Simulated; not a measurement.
Input (B3LYP-D3(BJ)/def2-TZVP):

Input for the program:
```yaml
crystal:
  periodic: [false, false, false]
  atoms:
    - {symbol: B, position_ang: [1.15432292, -0.03780322, 0.05074968]}
    - {symbol: N, position_ang: [-0.06389882, 0.01939294, -0.00720945]}
    - {symbol: H, position_ang: [-1.08451266, 0.06734312, -0.05578458]}
basis:
  gaussian:
    orbitals: def2-TZVP
hamiltonian:
  xc: b3lyp
  dispersion: d3bj
total_charge: 1
relax: {f_tol: 0.002, max_steps: 150}
```

End of the output:

```
relax step   2: F+E_penalty+E_count = -2169.19654296 eV  Δ(F+E_penalty+E_count) = -2.544e-2 eV  max|allowed force component| = 1.657e-1 eV/Å  Δτ_max = 0.0167 Å  (33 SCF iters, accepted)
these checks for a lower state are left out or cut short: starts, cluster_reference, orbital_swaps, neighbouring_geometries, increment
integrals: 0.01 GiB planned
368 factors; their error is unknown
mean field: 0.11 GiB planned
mean field evaluation 32: about -2169.1447 eV, gradient 3.3e-1 eV
mean field -2169.14696308 eV, -79.7146805925 hartree, gradient 2.5e-5 eV, S^2 0.000000; 0 other end points of the search recorded, 0 dependent functions left out
the calculation of the forces begins
reference -2169.14713002 eV, -79.7146867274 hartree; 6, 6 occupied and 62, 62 virtual orbitals, 368 factors
relax step   3: F+E_penalty+E_count = -2169.19688730 eV  Δ(F+E_penalty+E_count) = -3.443e-4 eV  max|allowed force component| = 4.756e-3 eV/Å  Δτ_max = 0.0028 Å  (35 SCF iters, accepted)
these checks for a lower state are left out or cut short: starts, cluster_reference, orbital_swaps, neighbouring_geometries, increment
integrals: 0.01 GiB planned
368 factors; their error is unknown
mean field: 0.11 GiB planned
mean field -2169.14696335 eV, -79.7146806025 hartree, gradient 2.5e-5 eV, S^2 0.000000; 0 other end points of the search recorded, 0 dependent functions left out
the calculation of the forces begins
reference -2169.14713029 eV, -79.7146867375 hartree; 6, 6 occupied and 62, 62 virtual orbitals, 368 factors
relax step   4: F+E_penalty+E_count = -2169.19688742 eV  Δ(F+E_penalty+E_count) = -1.210e-7 eV  max|allowed force component| = 1.848e-4 eV/Å  Δτ_max = 0.0000 Å  (35 SCF iters, accepted)
integrals: 0.01 GiB planned
368 factors; their error is unknown
mean field: 0.11 GiB planned
mean field evaluation 64: about -2169.1469 eV, gradient 1.9e-1 eV
mean field -2169.14696335 eV, -79.7146806025 hartree, gradient 2.5e-5 eV, S^2 0.000000; 3 other end points of the search recorded, 0 dependent functions left out
the calculation of the forces begins
reference -2169.14713029 eV, -79.7146867375 hartree; 6, 6 occupied and 62, 62 virtual orbitals, 368 factors
Total energy: -2169.19705436 eV, -79.7165214132 hartree
Atom 0 at     1.135855    -0.036937     0.049871 Å, force    -0.000156    -0.000011     0.000002 eV/Å
Atom 1 at    -0.060899     0.019254    -0.007068 Å, force     0.000185     0.000031    -0.000013 eV/Å
Atom 2 at    -1.069045     0.066616    -0.055048 Å, force    -0.000029    -0.000020     0.000010 eV/Å
Dipole moment:     0.709796    -0.033328     0.033771 e Å
```
